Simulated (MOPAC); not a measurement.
Job for MOPAC: PM3 on C2H6Ge (SMILES [CH3][Ge][CH3]), a point of a torsion scan.

```
PM3 1SCF PRECISE CHARGE=0 THREADS=1
C2H6Ge

C      1.48625356 1    -0.06767756 1     0.04679393 1
Ge     0.21425287 1     0.62603513 1    -1.38053269 1
C     -1.06914145 1    -0.94427873 1    -1.22677897 1
H      1.88384178 1    -1.04122040 1    -0.23861463 1
H      2.33042027 1     0.60009490 1     0.21556897 1
H      0.96519417 1    -0.19272675 1     0.99547989 1
H     -0.55339885 1    -1.88144927 1    -1.43389875 1
H     -1.90974633 1    -0.86699838 1    -1.91558924 1
H     -1.47165138 1    -1.00901481 1    -0.21629282 1
```

The log:

```
*******************************************************************************
 **                                                                           **
 **                              MOPAC v23.2.5                                **
 **                                                                           **
 *******************************************************************************
 ** MOPAC's Digital Object Identifier: https://doi.org/10.5281/zenodo.6511958 **
 **                                                                           **
 ** Please cite the open-source release paper for use of this MOPAC version:  **
 ** J. E. Moussa and J. J. P. Stewart (2026)                                  **
 ** MOPAC: An open-source semiempirical molecular orbital program             **
 ** J. Open Source Softw., 11(119), 8025, https://doi.org/10.21105/joss.08025 **
 *******************************************************************************

                              PM3 CALCULATION RESULTS

 *******************************************************************************
 *  PM3        - The PM3 Hamiltonian to be used
 *
 *
 *
 *                 CHARGE ON SYSTEM = 0
 *
 *
 *
 *  PRECISE    - TIGHTER CRITERIA TO BE USED
 *  1SCF       - DO 1 SCF AND THEN STOP
 *  THREADS=1  - MULTI-THREADING NOT USED
 *  T=         - A TIME OF 172800.0 SECONDS REQUESTED
 *  DUMP=N     - RESTART FILE WRITTEN EVERY 7200.0 SECONDS REQUESTED
 *******************************************************************************
PM3 1SCF PRECISE CHARGE=0 THREADS=1
 C2H6Ge

   ATOM   CHEMICAL          X               Y               Z
  NUMBER   SYMBOL      (ANGSTROMS)     (ANGSTROMS)     (ANGSTROMS)

     1       C          1.48625356  *  -0.06767756  *   0.04679393  *
     2      Ge          0.21425287  *   0.62603513  *  -1.38053269  *
     3       C         -1.06914145  *  -0.94427873  *  -1.22677897  *
     4       H          1.88384178  *  -1.04122040  *  -0.23861463  *
     5       H          2.33042027  *   0.60009490  *   0.21556897  *
     6       H          0.96519417  *  -0.19272675  *   0.99547989  *
     7       H         -0.55339885  *  -1.88144927  *  -1.43389875  *
     8       H         -1.90974633  *  -0.86699838  *  -1.91558924  *
     9       H         -1.47165138  *  -1.00901481  *  -0.21629282  *



          CARTESIAN COORDINATES

    NO.       ATOM           X           Y           Z

     1         C          1.4863     -0.0677      0.0468
     2        Ge          0.2143      0.6260     -1.3805
     3         C         -1.0691     -0.9443     -1.2268
     4         H          1.8838     -1.0412     -0.2386
     5         H          2.3304      0.6001      0.2156
     6         H          0.9652     -0.1927      0.9955
     7         H         -0.5534     -1.8814     -1.4339
     8         H         -1.9097     -0.8670     -1.9156
     9         H         -1.4717     -1.0090     -0.2163

  H: (PM3): J. J. P. STEWART, J. COMP. CHEM. 10, 209 (1989).
  C: (PM3): J. J. P. STEWART, J. COMP. CHEM. 10, 209 (1989).
 Ge: (PM3): J. J. P. STEWART, J. COMP. CHEM. 12, 320-341 (1991).

           Empirical Formula: C2 H6 Ge  =     9 atoms



      MOLECULAR POINT GROUP   :   C2v


      RHF CALCULATION, NO. OF DOUBLY OCCUPIED LEVELS = 9


 -------------------------------------------------------------------------------
 PM3 1SCF PRECISE CHARGE=0 THREADS=1
 C2H6Ge



     1SCF WAS SPECIFIED, SO BFGS WAS NOT USED
     SCF FIELD WAS ACHIEVED


                              PM3 CALCULATION
                                                       MOPAC v23.2.5 Linux




          FINAL HEAT OF FORMATION =         30.11023 KCAL/MOL =     125.98120 KJ/MOL


          COSMO AREA              =        113.93 SQUARE ANGSTROMS
          COSMO VOLUME            =        104.08 CUBIC ANGSTROMS

          IONIZATION POTENTIAL    =          8.752654 EV
          HOMO LUMO ENERGIES (EV) =         -8.753 -0.597
          NO. OF FILLED LEVELS    =          9
          MOLECULAR WEIGHT        =        102.6594         POINT GROUP:  C2v

          MOLECULAR DIMENSIONS (Angstroms)

            Atom       Atom       Distance
            H     8    H     5     4.96721
            H     6   Ge     2     2.20618
            H     4    H     9     1.63586


          SCF CALCULATIONS        =          1





   ATOM   CHEMICAL          X               Y               Z
  NUMBER   SYMBOL      (ANGSTROMS)     (ANGSTROMS)     (ANGSTROMS)

     1       C          1.48625356  *  -0.06767756  *   0.04679393  *
     2      Ge          0.21425287  *   0.62603513  *  -1.38053269  *
     3       C         -1.06914145  *  -0.94427873  *  -1.22677897  *
     4       H          1.88384178  *  -1.04122040  *  -0.23861463  *
     5       H          2.33042027  *   0.60009490  *   0.21556897  *
     6       H          0.96519417  *  -0.19272675  *   0.99547989  *
     7       H         -0.55339885  *  -1.88144927  *  -1.43389875  *
     8       H         -1.90974633  *  -0.86699838  *  -1.91558924  *
     9       H         -1.47165138  *  -1.00901481  *  -0.21629282  *

                             CARTESIAN COORDINATES

   1    C        1.486253560    -0.067677560     0.046793930
   2   Ge        0.214252870     0.626035130    -1.380532690
   3    C       -1.069141450    -0.944278730    -1.226778970
   4    H        1.883841780    -1.041220400    -0.238614630
   5    H        2.330420270     0.600094900     0.215568970
   6    H        0.965194170    -0.192726750     0.995479890
   7    H       -0.553398850    -1.881449270    -1.433898750
   8    H       -1.909746330    -0.866998380    -1.915589240
   9    H       -1.471651380    -1.009014810    -0.216292820


           Empirical Formula: C2 H6 Ge  =     9 atoms



      MOLECULAR POINT GROUP   :   C2v


                  EIGENVALUES
 -29.23307 -26.86113 -13.95121 -13.58421 -13.49697 -12.92739 -12.86642  -9.79536
  -8.75265  -0.59723   1.42556   1.95397   4.84317   4.89211   4.93576   4.97536
   5.01125   5.04213


              NET ATOMIC CHARGES AND DIPOLE CONTRIBUTIONS

  ATOM NO.   TYPE          CHARGE      No. of ELECS.   s-Pop       p-Pop
    1          C          -0.456226        4.4562     1.21271     3.24351
    2         Ge           0.628177        3.3718     1.76746     1.60436
    3          C          -0.456217        4.4562     1.21271     3.24351
    4          H           0.046733        0.9533     0.95327
    5          H           0.048590        0.9514     0.95141
    6          H           0.046809        0.9532     0.95319
    7          H           0.046808        0.9532     0.95319
    8          H           0.048595        0.9514     0.95140
    9          H           0.046731        0.9533     0.95327
 DIPOLE           X         Y         Z       TOTAL
 POINT-CHG.     0.016     3.118    -2.177     3.803
 HYBRID        -0.016    -3.265     2.280     3.983
 SUM           -0.001    -0.148     0.103     0.180


          ATOMIC ORBITAL ELECTRON POPULATIONS

     Atom    s        px        py        pz
    1  C   1.21271   1.09257   1.04242   1.10853
    2 Ge   1.76746   0.46847   0.69032   0.44557
    3  C   1.21271   1.09383   1.12908   1.02060
    4  H   0.95327
    5  H   0.95141
    6  H   0.95319
    7  H   0.95319
    8  H   0.95140
    9  H   0.95327

 **********************
 *                    *
 * JOB ENDED NORMALLY *
 *                    *
 **********************




 == MOPAC DONE ==
```

The run finished.

Cost: about 0.05 core-seconds (a rough figure).
